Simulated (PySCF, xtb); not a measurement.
Si(H)2(vinyl)2 (C4H8Si), SMILES C([SiH2]C=C)=C. Other conformers were not sampled.

Harmonic wavenumbers (cm⁻¹) from GFN2-xTB in xtb at its own minimum, in rising order: 33, 38, 146, 280, 296, 435, 485, 528, 591, 688, 696, 752, 775, 919, 919, 1008, 1008, 1029, 1029, 1273, 1277, 1423, 1424, 1667, 1673, 2206, 2214, 3020, 3022, 3067, 3068, 3099, 3100.

Question: What does PBE-D3(BJ)/def2-SVP in PySCF give at its own minimum? (Estimate from the structure and the level; the computed values follow.)

Answer: 68, 73, 180, 261, 282, 446, 509, 579, 655, 701, 740, 824, 896, 942, 942, 978, 979, 1004, 1008, 1228, 1229, 1370, 1370, 1618, 1621, 2140, 2147, 3045, 3045, 3062, 3063, 3138, 3138. Paired by order, the mean absolute difference is 38 cm⁻¹ and the zero-point energies are 61.7 and 61.9 kcal/mol.
